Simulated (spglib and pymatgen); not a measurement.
## GdSClO$_{4}$ in P2₁/c

Space group P2₁/c (No. 14); a = 9.5491 Å, b = 6.6395 Å, c = 6.8848 Å, α = 90.00°, β = 105.07°, γ = 90.00°

```csv
atom,site,symmetry,x,y,z
Gd,4e,1,0.2365,0.0954,0.1732
S,4e,1,0.6437,0.0593,0.2915
Cl,4e,1,0.0302,0.3605,0.3109
O,4e,1,0.2787,0.4279,0.0321
O,4e,1,0.3442,0.4421,0.3874
O,4e,1,0.2812,0.7539,0.1953
O,4e,1,0.4925,0.0876,0.2958
```

Problem. Decompose the zone-centre vibrations into irreducible representations and say which are IR or Raman active.

Solution. Point group 2/m, 28 atoms in the primitive cell, 84 modes. Γ = 21Ag + 21Bg + 21Au + 21Bu. Acoustic: Au + 2Bu. IR active: 20Au + 19Bu. Raman active: 21Ag + 21Bg. Silent: none. (Labels as in phonopy's character tables, standard setting.)

Structure: Materials Project mp-558122, relaxed with DFT. Analysis: spglib and pymatgen, 0.01 Å.
